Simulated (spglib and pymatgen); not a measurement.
Sm₂SbO₂: one structure

```
CELL_PARAMETERS angstrom
     -1.96296     1.96296     6.78930
      1.96296    -1.96296     6.78930
      1.96296     1.96296    -6.78930
ATOMIC_POSITIONS crystal
  Sm 0.66411 0.66411 0.00000
  Sm 0.33589 0.33589 0.00000
  Sb 0.00000 0.00000 0.00000
  O  0.75000 0.25000 0.50000
  O  0.25000 0.75000 0.50000
```

### Question
Give it as an XYZ file.

### Answer

```xyz
5
Lattice="-1.9630 1.9630 6.7893 1.9630 -1.9630 6.7893 1.9630 1.9630 -6.7893" Properties=species:S:1:pos:R:3 pbc="T T T"
Sm     0.0000     0.0000     9.0177
Sm     0.0000     0.0000     4.5609
Sb     0.0000     0.0000     0.0000
O      0.0000     1.9630     3.3946
O      1.9630     0.0000     3.3946
```

Structure: Materials Project mp-1219180, relaxed with DFT. (spglib and pymatgen; tolerance 0.01 Å.)
